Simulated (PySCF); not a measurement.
Gas-phase reaction: 3 CH3SiH2 + Si2C → 3 SiH + 2 (CH3)2Si

Energies from PySCF (xtb for GFN2), thermal terms from the rigid-rotor harmonic-oscillator model, ideal gas at 1 bar. S°(298 K) at PBE0/def2-TZVP differs from the NASA 1993 table for Si2C (+23 J/mol/K); whether the harmonic model or the table's entry is off was not settled. † marks an energy on the PBE0/def2-TZVP geometry and frequencies; other levels use their own. MP2 and CCSD(T) freeze the core. 6-31G* has spherical d functions here. Open shells (unrestricted): CH3SiH2 (multiplicity 2), SiH (multiplicity 2, electronic degeneracy 4); the rest are closed-shell singlets. GFN2 has no spin-polarisation term. Spin-orbit splitting is ignored; it lowers the true energy and changes the entropy of SiH. No R ln 2 is added for the mirror-image form of (CH3)2Si. CH3SiH2, (CH3)2Si: computed as isolated molecules; such fragments, hydroxides, amides, oligomers or adducts are transient or little studied in the gas. MP2 isn't extrapolated to the basis-set limit; its ΔH°(298 K) is 450.8 kJ in def2-SVP and 474.9 kJ in def2-TZVPP. CCSD(T) isn't extrapolated to the basis-set limit; its ΔH°(298 K) is 386.1 kJ in def2-SVP and 401.4 kJ in def2-TZVPP. The harmonic model lacks anharmonicity and excited electronic states, which grow with temperature; levels with a mode under 35 cm⁻¹ are left out. Internal rotation in CH3SiH2, (CH3)2Si is treated as a harmonic vibration of one conformer, which makes the entropy rough. Warning, large T1 diagnostic: Si2C, SiH (CCSD(T)/def2-SVP†, CCSD(T)/def2-TZVPP†). Warning, point group unlike the PBE0 one: Si2C (GFN2-xTB, HF/6-31G*).

ΔH° and ΔS° at 298 K: CCSD(T)/def2-SVP† 386 kJ, 120 J/K; CCSD(T)/def2-TZVPP† 401 kJ, 120 J/K; GFN2-xTB 303 kJ, 132 J/K; HF/6-31G* 323 kJ, 144 J/K; HF/def2-TZVP† 356 kJ, 120 J/K; MP2/def2-SVP† 451 kJ, 120 J/K.

Question: With the heat capacities included, give log10 K (1 bar) at 600, 800, 1000, 1600, 2500 K from CCSD(T)/def2-SVP†, CCSD(T)/def2-TZVPP†, GFN2-xTB, HF/6-31G*, HF/def2-TZVP†, MP2/def2-SVP†.

Answer: 
| T (K) | CCSD(T)/def2-SVP† | CCSD(T)/def2-TZVPP† | GFN2-xTB | HF/6-31G* | HF/def2-TZVP† | MP2/def2-SVP† |
|---|---|---|---|---|---|---|
| 600 | -27.2 | -28.5 | -19.5 | -20.5 | -24.5 | -32.8 |
| 800 | -18.7 | -19.7 | -12.9 | -13.4 | -16.7 | -22.9 |
| 1000 | -13.6 | -14.4 | -9.0 | -9.2 | -12.0 | -17.0 |
| 1600 | -6.0 | -6.6 | -3.2 | -2.9 | -5.1 | -8.2 |
| 2500 | -1.6 | -1.9 | 0.2 | 0.7 | -0.9 | -2.9 |
